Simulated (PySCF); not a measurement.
Gas-phase reaction: 2 Ge2H6 + 2 C2H3 (vinyl) + 3 H2 ⇌ 4 CH3GeH3

Computed with PySCF and rigid-rotor harmonic-oscillator thermochemistry at 1 bar. † marks an energy on the PBE0/def2-TZVP geometry and frequencies; other levels use their own. Open shells (unrestricted): C2H3 (vinyl) (multiplicity 2); the rest are closed-shell singlets. Ge: all electrons, no relativistic terms. The harmonic model lacks anharmonicity and excited electronic states, which grow with temperature; levels with a mode under 35 cm⁻¹ are left out. Internal rotation in Ge2H6, CH3GeH3 is treated as a harmonic vibration of one conformer, which makes the entropy rough.

```json
[
 {"level": "M06-2X/def2-TZVP†", "ΔE electronic, kJ": "-846", "ΔH°(298 K), kJ": "-760", "ΔS°(298 K), J/K": "-381", "ΔG°(1400 K), kJ": "-189"},
 {"level": "PBE/def2-SVP", "ΔE electronic, kJ": "-834", "ΔH°(298 K), kJ": "-750", "ΔS°(298 K), J/K": "-384", "ΔG°(1400 K), kJ": "-176"},
 {"level": "PBE0/def2-QZVP†", "ΔE electronic, kJ": "-842", "ΔH°(298 K), kJ": "-757", "ΔS°(298 K), J/K": "-381", "ΔG°(1400 K), kJ": "-185"},
 {"level": "PBE0/def2-SVP†", "ΔE electronic, kJ": "-870", "ΔH°(298 K), kJ": "-784", "ΔS°(298 K), J/K": "-381", "ΔG°(1400 K), kJ": "-213"},
 {"level": "PBE0/def2-TZVP", "ΔE electronic, kJ": "-841", "ΔH°(298 K), kJ": "-756", "ΔS°(298 K), J/K": "-381", "ΔG°(1400 K), kJ": "-184"},
 {"level": "LDA/def2-TZVP†", "ΔE electronic, kJ": "-932", "ΔH°(298 K), kJ": "-847", "ΔS°(298 K), J/K": "-381", "ΔG°(1400 K), kJ": "-275"},
 {"level": "ωB97M-V/def2-TZVP†", "ΔE electronic, kJ": "-845", "ΔH°(298 K), kJ": "-760", "ΔS°(298 K), J/K": "-381", "ΔG°(1400 K), kJ": "-188"},
 {"level": "ωB97X-V/def2-TZVP†", "ΔE electronic, kJ": "-861", "ΔH°(298 K), kJ": "-775", "ΔS°(298 K), J/K": "-381", "ΔG°(1400 K), kJ": "-204"}
]
```
ΔH° is lowest at LDA/def2-TZVP† and highest at PBE/def2-SVP. No reference value is set beside these.
